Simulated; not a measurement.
Subject: the energy of one form of TiZn(BiO3)2 over another. The value is E(A) − E(B), in meV per atom.

A: TiZn(BiO3)2 (I4mm), 10 atoms in the cell; this is a cell from a database of computed structures that this text hasn't matched to a measured one; spin state with PBE: run without spin, k-point mesh 8×8×8 on the run's own vectors.
```
CELL_PARAMETERS angstrom
      5.29141     0.00000     0.00000
      0.00000     5.29141     0.00000
     -2.64571    -2.64571     4.79019
ATOMIC_POSITIONS crystal
  Ti 0.80180 0.80180 0.60360
  Zn 0.26977 0.26977 0.53954
  Bi 0.00325 0.50325 0.00649
  Bi 0.50325 0.00325 0.00649
  O  0.07291 0.07291 0.14581
  O  0.61623 0.61623 0.23247
  O  0.61153 0.61153 0.72189
  O  0.11035 0.61153 0.72189
  O  0.11035 0.11035 0.72189
  O  0.61153 0.11035 0.72189
```

B: TiZn(BiO3)2 (P4mm), 10 atoms in the cell; this is a cell from a database of computed structures that this text hasn't matched to a measured one; spin state with PBE: run without spin, k-point mesh 10×10×4 on the run's own vectors.
```yaml
crystal:
  lattice:
    - [3.76336, 0.00000, 0.00000]
    - [0.00000, 3.76336, 0.00000]
    - [0.00000, 0.00000, 9.68893]
  atoms:
    - { symbol: Ti, position: [0.50000, 0.50000, 0.78748] }
    - { symbol: Zn, position: [0.50000, 0.50000, 0.26282] }
    - { symbol: Bi, position: [0.00000, 0.00000, 0.47154] }
    - { symbol: Bi, position: [0.00000, 0.00000, 0.00331] }
    - { symbol: O, position: [0.50000, 0.50000, 0.61175] }
    - { symbol: O, position: [0.00000, 0.50000, 0.34772] }
    - { symbol: O, position: [0.50000, 0.00000, 0.34772] }
    - { symbol: O, position: [0.50000, 0.00000, 0.84829] }
    - { symbol: O, position: [0.00000, 0.50000, 0.84829] }
    - { symbol: O, position: [0.50000, 0.50000, 0.06187] }
```

All numbers come from an electronic-structure code, plane waves with PAW, the program's default PAW set, cutoff 420 eV. The structures are at rest with PBE+D3(BJ); other levels are single points on them. HSE06 runs on coarser k-point meshes, mended by the PBE difference between the two meshes. Neutral cells; Fermi-Dirac smearing of at most 0.05 eV in the solids, energies taken to zero width. The lattices are those relaxed with PBE+D3(BJ), so at other levels the solids can be strained, which adds to the spread. A dispersion term (D3(BJ), or D4 for r2SCAN) was computed beside these levels and is taken off wherever the name lacks it. No zero-point or thermal terms. Cells are local rest points, mostly with their start's symmetry. Spin-orbit coupling is left out.

Q: What is the computed value (HSE06)?

A: -13 meV/atom for A less B, so TiZn(BiO3)2 (I4mm) (A) lies lower.

Q: What do the other levels give, and how wide is the spread?

A: 
```csv
Method,value (meV/atom),less HSE06
PBE,-12,1
```

The levels shown span only 1 meV/atom, too little to tell them apart.
